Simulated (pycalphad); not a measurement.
All values are pycalphad results on the COST 507 light-alloy database (1999) (1 atm), not direct measurements. The database dates from 1999; later assessments differ in places, in temperatures and in the compounds included. Phase fractions are per mole of atoms. Diffusion is slow at the low end, where real alloys seldom reach equilibrium.

### Question
Give the equilibrium state of Mg-0.96Al-0.22Mn (at.%) at 337 °C.

### Answer
hcp, fraction 0.995, with 0.66 Al, <0.01 Mn at.%; AL8MN5_D810, fraction 0.005, with 57.7 Al, 42.3 Mn at.%.

### Question
Give the equilibrium state of Mg-0.96Al-0.22Mn (at.%) at 97 °C.

### Answer
```
T = 370.00 K, P = 101325 Pa, N = 1 mol of atoms
G = -12490 J/mol, H = 1661 J/mol, S = 38.25 J/(mol K)  (SER reference)
chemical potentials (J/mol): Mg -12302, Al -19300, Mn -67545
phase             fraction      x(Mg)      x(Al)      x(Mn)
HCP_A3              0.9918     0.9964     0.0036   1.22e-13
AL11MN4             0.0082       none     0.7333     0.2667
```

Database names, with the compositions (at.%) that they take in these runs: AL8MN5_D810: Al 50-59 Mn 41-50; AL11MN4: Al 73 Mn 27. HCP_A3 is hcp. An entry "none" or "no" means that the model of the phase leaves that element out.
